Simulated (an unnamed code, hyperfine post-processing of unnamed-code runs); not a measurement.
# Li2AlVO4: working out a paramagnetic 17O shift

A spin-polarised calculation (DFT, PBEsol+U, plane-wave PAW, default files (PAW set soft_2), collinear spin, scalar-relativistic; the unnamed code) with all V moments parallel (S = 1 each) puts a spin density ρ↑ − ρ↓ of -0.0652 e/Å³, counted along the moments, at one O nucleus (bonded to 1 V at 1.91 Å). Take g = 2, spin-only moments and Θ = 0 K (a pure Curie law); γ/2π of 17O is -5.7742 MHz/T.

**Task.** Find the contact field, the hyperfine constant and the contact shift at 320 K and 290 K, supposing that the crystal is a paramagnet with these local moments at both.

1. A spin density ρ_s carries a moment density μB ρ_s, and the contact field is B_c = (2μ₀/3) μB ρ_s. For 1 e/Å³ that is 7.769 T, so B_c = -0.5065 T.

2. With H = A S·I summed over the ions, A = γB_c/(2πS) = -5.7742 × −0.5065 / 1 = 2.92 MHz.

3. In a field B0 the paramagnet reaches only a fraction of saturation, M/M_sat = g μB (S + 1) B0 / [3 k_B (T − Θ)]. At 320 K this is 2.7988e-03 per tesla, or 1.97 % at 7.05 T.

4. The shift is that fraction of B_c over B0, so B0 drops out: δ = -0.5065 × 2.7988e-03 × 10⁶ = -1420 ppm at 320 K.

5. At 290 K it scales by (320 − Θ)/(290 − Θ) = 1.103, to -1560 ppm.

6. The sign says that the spin at the nucleus is opposite to the V moments. Over this level and the 2 others of the session's ladder with the same moment and an open gap (any hybrids aside), the field runs from -0.507 to -0.124 T. Orbital and pseudocontact parts are not included.

Wall times in the study that this comes from, which may hold more runs than are used here (unnamed code, Li2AlVO4, 16 atoms, cutoff 420 eV), all on 4 threads of Intel Xeon Platinum 8259CL at 2.50GHz (Skylake/Cascade Lake), shared host:

| run | level | k-mesh | runs | wall time |
| --- | --- | --- | --- | --- |
| relaxation of atoms and fields at the nuclei | PBEsol+U, spin-polarised | 3×3×4 | 1 | 30 s |
| SCF and fields at the nuclei | PBEsol+U, spin-polarised | 3×4×4 | 3 | 17 to 24 s each |
| SCF and fields at the nuclei | PBEsol, spin-polarised | 3×4×4 | 1 | 11 s |
| SCF and fields at the nuclei (altered settings) | PBEsol+U, spin-polarised | 3×4×4 | 1 | 12 s |
| SCF and fields at the nuclei (altered settings) | PBEsol+U, spin-polarised | 2×2×2 | 1 | 7 s |

[Hosts, paths, dates, database ids (printed as entryN), source tags and the programs' standing remarks are cut or masked in the printed files.]
